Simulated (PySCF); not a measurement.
Gas-phase reaction: H₂S₂ + SF₃ = 2 H + 3 SF

Energies from PySCF (xtb for GFN2), thermal terms from the rigid-rotor harmonic-oscillator model, ideal gas at 1 bar. S°(298 K) at PBE0/def2-TZVP differs from the NASA 1993 table for SF₃ (+10 J/mol/K); whether the harmonic model or the table's entry is off was not settled. † marks an energy on the PBE0/def2-TZVP geometry and frequencies; other levels use their own. 6-31G* has spherical d functions here. Open shells (unrestricted): SF₃ (multiplicity 2), H (multiplicity 2), SF (multiplicity 2, electronic degeneracy 4); the rest are closed-shell singlets. GFN2 has no spin-polarisation term. Spin-orbit splitting is ignored; it lowers the true energy and changes the entropy of SF. B3LYP is the form with VWN-RPA correlation. No R ln 2 is added for the mirror-image form of H₂S₂. The harmonic model lacks anharmonicity and excited electronic states, which grow with temperature; levels with a mode under 35 cm⁻¹ are left out. Internal rotation in H₂S₂ is treated as a harmonic vibration of one conformer, which makes the entropy rough. Warning, point group unlike the PBE0 one: SF₃ (GFN2-xTB).

```json
[
 {"level": "B3LYP/def2-TZVP†", "ΔE electronic, kJ": "897", "ΔH°(298 K), kJ": "859", "ΔS°(298 K), J/K": "364", "ΔG°(1200 K), kJ": "411"},
 {"level": "GFN2-xTB", "ΔE electronic, kJ": "1044", "ΔH°(298 K), kJ": "1011", "ΔS°(298 K), J/K": "364", "ΔG°(1200 K), kJ": "565"},
 {"level": "HF/6-31G*", "ΔE electronic, kJ": "571", "ΔH°(298 K), kJ": "528", "ΔS°(298 K), J/K": "371", "ΔG°(1200 K), kJ": "70"},
 {"level": "M06-2X/def2-TZVP†", "ΔE electronic, kJ": "906", "ΔH°(298 K), kJ": "868", "ΔS°(298 K), J/K": "364", "ΔG°(1200 K), kJ": "420"},
 {"level": "PBE0/def2-SVP†", "ΔE electronic, kJ": "880", "ΔH°(298 K), kJ": "841", "ΔS°(298 K), J/K": "364", "ΔG°(1200 K), kJ": "393"}
]
```
ΔH° is lowest at HF/6-31G* and highest at GFN2-xTB. No reference value is set beside these.
